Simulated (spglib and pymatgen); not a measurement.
Total pair distribution g(r) of the ideal crystal, all pairs weighted alike, broadened by a Gaussian of σ = 0.08 Å:

(r (Å), g(r)): (2.4, 0.00); (2.5, 0.04); (2.6, 0.61); (2.7, 2.98); (2.8, 4.28); (2.9, 1.51); (3.0, 0.12); (3.1, 0.00); (3.2, 0.03); (3.3, 0.49); (3.4, 1.79); (3.5, 2.48); (3.6, 2.51); (3.7, 2.72); (3.8, 2.09); (3.9, 0.73); (4.0, 0.19); (4.1, 0.03); (4.2, 0.13); (4.3, 0.61); (4.4, 0.89); (4.5, 0.44); (4.6, 0.39); (4.7, 1.62); (4.8, 2.66); (4.9, 1.51); (5.0, 0.23); (5.1, 0.01); (5.2, 0.00); (5.3, 0.04); (5.4, 0.47); (5.5, 1.93); (5.6, 2.49); (5.7, 0.80); (5.8, 0.12); (5.9, 0.52); (6.0, 1.12)

### Question
Pick the candidate that matches the pair distribution.
A. Sr(BiPd)2, P4/nmm, origin choice 1 (No. 129), a = b = 4.8397 Å, c = 10.9368 Å, α = β = γ = 90.00°
B. Sr(SiPd)2, I4/mmm (No. 139), a = b = 4.3044 Å, c = 10.0003 Å, α = β = γ = 90.00°
C. Sr4Bi2O, I4mm (No. 107), a = b = 5.0300 Å, c = 17.6522 Å, α = β = γ = 90.00°

### Answer
A, Sr(BiPd)2, P4/nmm, origin choice 1 (No. 129), a = b = 4.8397 Å, c = 10.9368 Å, α = β = γ = 90.00°

Other candidates: Sr(SiPd)2, DFT-relaxed, Materials Project mp-568402; Sr4Bi2O, DFT-relaxed, Materials Project mp-1218382.

Structure: Materials Project mp-1078567, relaxed with DFT. Analysis: spglib and pymatgen, 0.01 Å.
